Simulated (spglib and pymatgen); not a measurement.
# GdAg structure problem

```yaml
crystal:
  lattice:
    - [3.65400, 0.00000, 0.00000]
    - [0.00000, 3.65400, 0.00000]
    - [0.00000, 0.00000, 3.65400]
  atoms:
    - { symbol: Gd, position: [0.00000, 0.00000, 0.00000] }
    - { symbol: Ag, position: [0.50000, 0.50000, 0.50000] }
```

### Question
Compute the reciprocal basis b1, b2, b3 (a_i·b_j = 2π δ_ij).

### Answer
rows in 1/Å:
```
1.7195  0.0000  0.0000
0.0000  1.7195  0.0000
0.0000  0.0000  1.7195
```

Zone volume 5.084 Å⁻³.

### Question
How many irreducible k-points remain of a Γ-centred 9×9×9 mesh, with time reversal?

### Answer
35 of 729.

Coordinates from mp-542779 of the Materials Project (computed, not measured). By spglib and pymatgen, symprec 0.01 Å.
